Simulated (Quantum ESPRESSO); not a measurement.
# TmInCu4: parallel moments in the primitive cell

Wanted: the size of the moments of TmInCu4 in the parallel state.

Calculated with Quantum ESPRESSO 7.5; PBE; plane waves with SSSP 1.3 efficiency PBE potentials, no spin-orbit coupling.

Report form: the programs' logs are mostly left out.

## 1. The starting structure

Symmetry: F-43m, No. 216, cubic system. The conventional cell has a = 7.124 Å, b = 7.124 Å, c = 7.124 Å, α = 90.00°, β = 90.00°, γ = 90.00°. Nearest to Tm lie 12 Cu at 2.95 Å and 4 In at 3.08 Å. Nearest to In lie 12 Cu at 2.95 Å and 4 Tm at 3.08 Å. Cu has 6 Cu at 2.52 Å and 3 In at 2.95 Å and 3 Tm at 2.95 Å nearest. Farther neighbours are not listed.

Structure file:

```cif
data_structure
_symmetry_space_group_name_H-M 'F-43m'
_symmetry_Int_Tables_number 216
_cell_length_a 7.1242
_cell_length_b 7.1242
_cell_length_c 7.1242
_cell_angle_alpha 90.000
_cell_angle_beta 90.000
_cell_angle_gamma 90.000
_cell_volume 361.58
loop_
_atom_site_label
_atom_site_type_symbol
_atom_site_symmetry_multiplicity
_atom_site_Wyckoff_symbol
_atom_site_fract_x
_atom_site_fract_y
_atom_site_fract_z
_atom_site_occupancy
Tm1 Tm 4 c 0.25000 0.25000 0.25000 1
In1 In 4 a 0.00000 0.00000 0.00000 1
Cu1 Cu 16 e 0.12514 0.37486 0.87486 1
```

The cell comes from Materials Project 2023-11-01, a database of computed structures, and need not be the stable phase.

The settings of this session are cheaper than careful work needs (see the inputs), so it shows what such settings give, not the properties of the crystal.

## 2. Run 1, typed as ferro +

The signs are those of the starting moments on the seeded atoms, the atoms that are given a moment.

Contents of pw.in:

```
&CONTROL
  calculation = 'scf'
  prefix = 'pwscf'
  outdir = './tmp'
  pseudo_dir = './pseudo'
  disk_io = 'nowf'
/
&SYSTEM
  ibrav = 0
  nat = 6
  ntyp = 3
  ecutwfc = 55
  ecutrho = 440
  nbnd = 52
  occupations = 'smearing'
  smearing = 'fd'
  degauss = 0.00734986
  nspin = 2
  starting_magnetization(1) = 0.087
  starting_magnetization(2) = 0
  starting_magnetization(3) = 0
/
&ELECTRONS
  conv_thr = 1.2d-08
  electron_maxstep = 150
  mixing_beta = 0.3
/
ATOMIC_SPECIES
Tm    168.9342 Tm.paw.z_23.atompaw.wentzcovitch.v1.2.upf
In    114.8180 In.pbe-dn-rrkjus_psl.0.2.2.UPF
Cu     63.5460 Cu.paw.z_11.ld1.psl.v1.0.0-low.upf
CELL_PARAMETERS angstrom
   0.0000000000    3.5620969400    3.5620969400
   3.5620969400    0.0000000000    3.5620969400
   3.5620969400    3.5620969400    0.0000000000
ATOMIC_POSITIONS crystal
Tm      0.7500000000    0.7500000000    0.7500000000
In      0.0000000000    0.0000000000    0.0000000000
Cu      0.3748620600    0.8754138200    0.3748620600
Cu      0.3748620600    0.3748620600    0.3748620600
Cu      0.8754138200    0.3748620600    0.3748620600
Cu      0.3748620600    0.3748620600    0.8754138200
K_POINTS automatic
4 4 4 0 0 0
```

Launch:

```sh
$ OMP_NUM_THREADS=1 mpirun -n 2 pw.x -nk 2 -in pw.in > pw.out
```

Elapsed: 3 min, on 2 MPI ranks of Arm Neoverse V1, shared host; peak memory 1.1 GiB; 6.1 min of CPU time.

Spin moment in the atom's sphere by atom:

| atom | spin moment in the atom's sphere (μB) |
| --- | --- |
| Tm1 | 1.47 |
| In2 | 0.01 |
| Cu3 | 0.02 |
| Cu4 | 0.02 |
| Cu5 | 0.02 |
| Cu6 | 0.02 |

Numbers from this step:

```yaml
smearing_term_ts: 0.3836 eV
magnetization: 1.621 μB
absolute_magnetization: 1.621 μB
final_state: ferromagnetic
```

Spin density in the ac plane of a cell with a along [110], b along [-110] and c along [001] of the cube at fractional y = 0.000, with atoms of Tm and In and Cu within 0.2 Å of it.

Ten even steps from '_' (0.0 e/Å³) to '@' (2.0 e/Å³), each cell a mean:
```
________________________________________________________
________________________________________________________
________________________________________________________
________________________________________________________
________________________________________________________
________________________________________________________
________________________________________________________
________________________________________________________
________________________________________________________
________________________________________________________
________________________________________________________
________________________________________________________
____________::--..______________________::--..__________
__________::##@@==____________________::##@@==__________
__________::%%@@==____________________::%%@@==__________
____________::--..______________________::--..__________
________________________________________________________
________________________________________________________
________________________________________________________
```
Columns run along a (10.1 Å), rows up along c (7.1 Å), edges of the conventional cell, whose origin can differ from the input's. Atoms in or near the plane, at fractional coordinates: Tm at (0.75, 0.25), Tm at (0.25, 0.25), In at (0.50, 0.00), In at (0.00, 0.00), Cu at (0.87, 0.63), Cu at (0.37, 0.63), Cu at (0.63, 0.63), Cu at (0.13, 0.63).

Valence density in the ac plane of a cell with a along [110], b along [-110] and c along [001] of the cube at fractional y = 0.000, with atoms of Tm and In and Cu within 0.2 Å of it. It is the smooth field of the valence electrons, not physical close to the nuclei.

Values in e/Å³, 10 rows by 16 columns, each cell a mean:
```
 5  1  0  0  0  0  0  4  5  1  0  0  0  0  0  4
 0  0  0  0  0  0  0  0  0  0  0  0  0  0  0  0
 0  1  1  0  0  1  1  0  0  1  1  0  0  1  1  0
 0  8 13  1  0  8 13  1  0  8 13  1  0  8 13  1
 0  2  3  0  0  2  3  0  0  2  3  0  0  2  3  0
 0  0  0  0  0  0  0  0  0  0  0  0  0  0  0  0
 0  0  0  4  6  1  0  0  0  0  0  4  6  1  0  0
 0  0  1 12 17  2  0  0  0  0  1 12 17  2  0  0
 1  0  0  2  3  0  0  1  1  0  0  2  3  0  0  1
 8  1  0  0  0  0  1  5  8  1  0  0  0  0  1  5
```
Columns run along a (10.1 Å), rows up along c (7.1 Å), edges of the conventional cell, whose origin can differ from the input's. Atoms in or near the plane, at fractional coordinates: Tm at (0.75, 0.25), Tm at (0.25, 0.25), In at (0.50, 0.00), In at (0.00, 0.00), Cu at (0.87, 0.63), Cu at (0.37, 0.63), Cu at (0.63, 0.63), Cu at (0.13, 0.63).

## 3. Run 2, typed as no spin polarisation

Edit pw.in of step 2 so:

```diff
@@ -13,3 +13,3 @@
   ecutrho = 440
-  nbnd = 52
+  nbnd = 51
   occupations = 'smearing'
@@ -17,6 +17,2 @@
   degauss = 0.00734986
-  nspin = 2
-  starting_magnetization(1) = 0.087
-  starting_magnetization(2) = 0
-  starting_magnetization(3) = 0
 /
```

It took 70 s on 2 MPI ranks; peak memory 1.1 GiB.

Numbers from this step:

```
smearing term TS : 0.4379 eV
final state      : non-magnetic (no spin polarisation)
```

## 4. A faulty input

One input was spoiled on purpose, to see how the program answers.

Edit pw.in of step 3 so:

```diff
@@ -13,3 +13,3 @@
   ecutrho = 440
-  nbnd = 51
+  nbnd = 52
   occupations = 'smearing'
@@ -17,2 +17,6 @@
   degauss = 0.00734986
+  nspin = 2
+  starting_magnetization(1) = 0.087
+  starting_magnetization(2) = 0
+  starting_magnetization(3) = 0
 /
@@ -20,3 +24,3 @@
   conv_thr = 1.2d-08
-  electron_maxstep = 150
+  electron_maxstep = 75
   mixing_beta = 0.3
@@ -24,3 +28,3 @@
 ATOMIC_SPECIES
-Tm    168.9342 Tm.paw.z_23.atompaw.wentzcovitch.v1.2.upf
+Tm    168.9342 missing.upf
 In    114.8180 In.pbe-dn-rrkjus_psl.0.2.2.UPF
```

Elapsed: 0.74 s, on 2 MPI ranks; peak memory 0.08 GiB.

The run ended with an error.

The program's message: “readpp (1): file ./pseudo/missing.upf not found”

The fault put into the input: a potential file that isn't there.

## 5. Energies of the orders

An order is kept where moments of 0.15 μB or more survive with the typed signs; meshes match where a doubled cell samples the same k points as the first cell.

Orders:

| start | final state | typed order kept | energy over the lowest (meV a seeded atom) | largest site moment (μB) | net moment (μB a cell of the first run) | mesh matched | CPU time (s) |
| --- | --- | --- | --- | --- | --- | --- | --- |
| ferro + | ferromagnetic | yes | 0 | 1.467 | 1.621 | yes | 363 |
| no spin polarisation | non-magnetic | - | 233.5 | 0 | 0 | yes | 139.1 |

## 6. Outcome

```json
{
  "state found": "ferromagnetic (from ferro +)",
  "largest site moment": "1.47 μB",
  "state without moments": "234 meV a seeded atom higher"
}
```

What this shows: No opposed start was run, so this says nothing of the order that the crystal takes. Open 4f shells have many stationary orbital fillings, so the state need not be the lowest, and spin-only moments miss the orbital part. Without a U the 4f states are treated as itinerant, which they seldom are. Energies are free energies at an electronic temperature of 1160 K, which lowers moments and differences where the moments are itinerant.

[Logs and program files are shortened in this print: banners, set-up blocks, solver, clock and traceback lines can be left out without a mark of their own.]

[Logs are printed without paths, hosts, clocks, repeated set-up lines and the standing remarks that a program may print on its own settings, such as how far it seeks lower states.]

[Hosts, paths, dates, database ids (printed as entryN), source tags and the programs' standing remarks are cut or masked in the printed files.]

[Where a cell is said to come from a database of computed structures, the database is the Materials Project.]
